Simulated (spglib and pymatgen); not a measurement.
Simulated powder pattern, Cu Kα1, λ = 1.54056 Å (kinematic, ideal powder, no thermal factors, no anomalous dispersion; the 14 strongest lines at most, above 1 %, up to 2θ = 90°):

```json
[
 {"2θ (°)": "13.39", "I/Imax (%)": "100"},
 {"2θ (°)": "22.15", "I/Imax (%)": "15"},
 {"2θ (°)": "26.97", "I/Imax (%)": "22"},
 {"2θ (°)": "29.15", "I/Imax (%)": "18"},
 {"2θ (°)": "30.44", "I/Imax (%)": "85"},
 {"2θ (°)": "32.20", "I/Imax (%)": "29"},
 {"2θ (°)": "34.28", "I/Imax (%)": "49"},
 {"2θ (°)": "35.63", "I/Imax (%)": "35"},
 {"2θ (°)": "40.13", "I/Imax (%)": "24"},
 {"2θ (°)": "41.86", "I/Imax (%)": "24"},
 {"2θ (°)": "43.02", "I/Imax (%)": "17"},
 {"2θ (°)": "46.10", "I/Imax (%)": "45"},
 {"2θ (°)": "52.50", "I/Imax (%)": "30"},
 {"2θ (°)": "53.47", "I/Imax (%)": "24"}
]
```

Pick the candidate that matches the pattern.
A) Rb2Zn3S4, Ibam (No. 72), a = 5.7476 Å, b = 11.1142 Å, c = 13.5343 Å, α = β = γ = 90.00°
B) K2Zn3S4, Ibam (No. 72), a = 5.6924 Å, b = 10.8916 Å, c = 13.2115 Å, α = β = γ = 90.00°
C) K3Zn2Cl7, P-1 (No. 2), a = 7.0630 Å, b = 10.9387 Å, c = 11.0439 Å, α = 118.52°, β = 107.53°, γ = 90.61°
D) ZnSO4, Pnma (No. 62), a = 8.6020 Å, b = 6.6679 Å, c = 4.7528 Å, α = β = γ = 90.00°

B, K2Zn3S4, Ibam (No. 72), a = 5.6924 Å, b = 10.8916 Å, c = 13.2115 Å, α = β = γ = 90.00°

Other candidates: K3Zn2Cl7, DFT-relaxed, Materials Project mp-1190451; Rb2Zn3S4, DFT-relaxed, Materials Project mp-1189283; ZnSO4, DFT-relaxed, Materials Project mp-5126.

Structure: Materials Project mp-1147664, relaxed with DFT. Worked out with spglib and pymatgen to 0.01 Å.
